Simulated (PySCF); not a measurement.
Gas-phase reaction: (H₂SiO)₃ + 2 SiO₂ + 4 HO₂ = 5 SiO(OH)₂

Computed with PySCF (xtb for GFN2) and rigid-rotor harmonic-oscillator thermochemistry at 1 bar. † marks an energy on the PBE0/def2-TZVP geometry and frequencies; other levels use their own. MP2 and CCSD(T) freeze the core. 6-31G* has spherical d functions here. Open shells (unrestricted): HO₂ (multiplicity 2); the rest are closed-shell singlets. GFN2 has no spin-polarisation term. B3LYP is the form with VWN-RPA correlation. (H₂SiO)₃, SiO(OH)₂: computed as isolated molecules; such fragments, hydroxides, amides, oligomers or adducts are transient or little studied in the gas. MP2 isn't extrapolated to the basis-set limit. CCSD(T) isn't extrapolated to the basis-set limit. Warning, large T1 diagnostic: SiO₂ (CCSD(T)/def2-SVP†).

| level | ΔH°(298 K), kJ |
|---|---|
| B3LYP/6-31G* | ? |
| B3LYP/def2-TZVP† | ? |
| CCSD(T)/def2-SVP† | -2041 |
| GFN2-xTB | -2272 |
| MP2/def2-SVP† | -2248 |
| PBE/def2-SVP | -1958 |
| PBE0/def2-SVP† | ? |
| ωB97M-V/def2-TZVP† | ? |

What belongs in the gaps?


- B3LYP/6-31G*, ΔH°(298 K), kJ: -1961
- B3LYP/def2-TZVP†, ΔH°(298 K), kJ: -2172
- PBE0/def2-SVP†, ΔH°(298 K), kJ: -2033
- ωB97M-V/def2-TZVP†, ΔH°(298 K), kJ: -2256
